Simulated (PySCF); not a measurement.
Gas-phase reaction: 2 Ba(OH)2 + 3 C2H4 = 2 BaOH + 2 HCHO (formaldehyde) + C4H10 (n-butane)

Computed with PySCF and rigid-rotor harmonic-oscillator thermochemistry at 1 bar. 'Table' is the NASA 1993 thermochemical table (part measured, part estimated). S°(298 K) at PBE0/def2-TZVP differs from the NASA 1993 table for C4H10 (n-butane) (-9 J/mol/K); whether the harmonic model or the table's entry is off was not settled. † marks an energy on the PBE0/def2-TZVP geometry and frequencies. CCSD(T) freezes the core. Open shells (unrestricted): BaOH (multiplicity 2); the rest are closed-shell singlets. B3LYP is the form with VWN-RPA correlation. Ba: scalar-relativistic def2 core potential, no spin-orbit coupling. For this reaction the table lies outside the span of B3LYP, M06-2X, MP2, r2SCAN, ωB97M-V, ωB97X-V in their largest bases here; which side is off was not settled. CCSD(T) isn't extrapolated to the basis-set limit. The harmonic model lacks anharmonicity and excited electronic states, which grow with temperature; levels with a mode under 35 cm⁻¹ are left out. Internal rotation in C4H10 (n-butane) is treated as a harmonic vibration of one conformer, which makes the entropy rough. Soft modes under 120 cm⁻¹ make the harmonic entropy rough for Ba(OH)2. The table's entry may be an old estimate for Ba(OH)2, BaOH (not checked at source).

log10 K (1 bar standard state):

```
T (K)  table  B3LYP/def2-TZVP†  CCSD(T)/def2-SVP†  M06-2X/def2-TZVP†
-----  -----  ----------------  -----------------  -----------------
1200   -15.5             -14.3               -8.9              -13.6
1400   -13.7             -12.6               -8.0              -12.1
1800   -11.3             -10.4               -6.9              -10.0
2000   -10.5              -9.7               -6.4               -9.3
2500    -9.0              -8.3               -5.7               -7.9
```
Ten kJ in ΔG° is worth 0.44 decades in K at 1200 K and 0.21 at 2500 K.
